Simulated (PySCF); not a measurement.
Gas-phase reaction: 3 GeH4 + C4H6 (butadiene) → Ge(CH3)4 + 2 GeH3

Computed with PySCF (xtb for GFN2) and rigid-rotor harmonic-oscillator thermochemistry at 1 bar. † marks an energy on the PBE0/def2-TZVP geometry and frequencies; other levels use their own. MP2 freezes the core. Open shells (unrestricted): GeH3 (multiplicity 2); the rest are closed-shell singlets. GFN2 has no spin-polarisation term. B3LYP is the form with VWN-RPA correlation. Ge: all electrons, no relativistic terms. GeH3: computed as isolated molecules; such fragments, hydroxides, amides, oligomers or adducts are transient or little studied in the gas. MP2 isn't extrapolated to the basis-set limit; its ΔH°(298 K) is -27.8 kJ in def2-SVP and -61.1 kJ in def2-TZVPP. The harmonic model lacks anharmonicity and excited electronic states, which grow with temperature; levels with a mode under 35 cm⁻¹ are left out. Internal rotation in C4H6 (butadiene), Ge(CH3)4 is treated as a harmonic vibration of one conformer, which makes the entropy rough.

```csv
level,"ΔE electronic, kJ","ΔH°(298 K), kJ","ΔS°(298 K), J/K","ΔG°(2500 K), kJ"
B3LYP/def2-TZVP†,-33,2,-91,190
BLYP/def2-TZVP†,-12,23,-91,211
GFN2-xTB,89,114,-82,277
HF/def2-TZVP†,-81,-47,-91,141
M06-2X/def2-TZVP†,-118,-84,-91,104
MP2/def2-SVP†,-62,-28,-91,160
MP2/def2-TZVPP†,-96,-61,-91,127
PBE0/def2-SVP†,-71,-36,-91,152
PBE0/def2-TZVP,-81,-47,-91,141
ωB97M-V/def2-TZVP†,-72,-37,-91,151
ωB97X-V/def2-TZVP†,-67,-33,-91,155
```
ΔH° is lowest at M06-2X/def2-TZVP† and highest at GFN2-xTB. No reference value is set beside these.
